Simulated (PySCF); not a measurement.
Gas-phase reaction: 4 HPO₃ + 2 P + H₂ = 6 HPO₂

Computed with PySCF (xtb for GFN2) and rigid-rotor harmonic-oscillator thermochemistry at 1 bar. † marks an energy on the PBE0/def2-TZVP geometry and frequencies; other levels use their own. Open shells (unrestricted): P (multiplicity 4); the rest are closed-shell singlets. GFN2 has no spin-polarisation term. HPO₃, HPO₂: computed as isolated molecules; such fragments, hydroxides, amides, oligomers or adducts are transient or little studied in the gas.

LDA/def2-TZVP† gives ΔH°(298 K) = -698 kJ.

Question: What do M06-2X/def2-TZVP†, GFN2-xTB, PBE/def2-SVP give?

Answer: M06-2X/def2-TZVP†: -623 kJ; GFN2-xTB: -1057 kJ; PBE/def2-SVP: -675 kJ. For scale, ΔH°(298 K) is -698 kJ at this level, -661 kJ at ωB97M-V/def2-TZVP†, and runs from -1057 to -261 kJ over the 20 levels computed.
